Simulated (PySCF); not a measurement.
Gas-phase reaction: BCl3 + 2 H2 ⇌ BH2Cl + 2 HCl

Computed with PySCF and rigid-rotor harmonic-oscillator thermochemistry at 1 bar. † marks an energy on the PBE0/def2-TZVP geometry and frequencies. CCSD(T) freezes the core. All species are closed-shell singlets. BH2Cl: computed as isolated molecules; such fragments, hydroxides, amides, oligomers or adducts are transient or little studied in the gas. CCSD(T) isn't extrapolated to the basis-set limit; its ΔH°(298 K) is 149.2 kJ in def2-SVP and 132.9 kJ in def2-TZVPP. The harmonic model lacks anharmonicity and excited electronic states, which grow with temperature; levels with a mode under 35 cm⁻¹ are left out.

ΔH° and ΔS° at 298 K: BLYP/def2-TZVP† 137 kJ, 57 J/K; CCSD(T)/def2-SVP† 149 kJ, 57 J/K; HF/def2-TZVP† 97 kJ, 57 J/K.

Problem. With the heat capacities included, give log10 K (1 bar) at 1000, 1200, 1400, 1600, 1800 K from BLYP/def2-TZVP†, CCSD(T)/def2-SVP†, HF/def2-TZVP†.

Solution. 
```csv
T (K),BLYP/def2-TZVP†,CCSD(T)/def2-SVP†,HF/def2-TZVP†
1000,-4.7,-5.3,-2.6
1200,-3.6,-4.1,-1.9
1400,-2.9,-3.3,-1.3
1600,-2.3,-2.7,-1.0
1800,-1.8,-2.2,-0.7
```
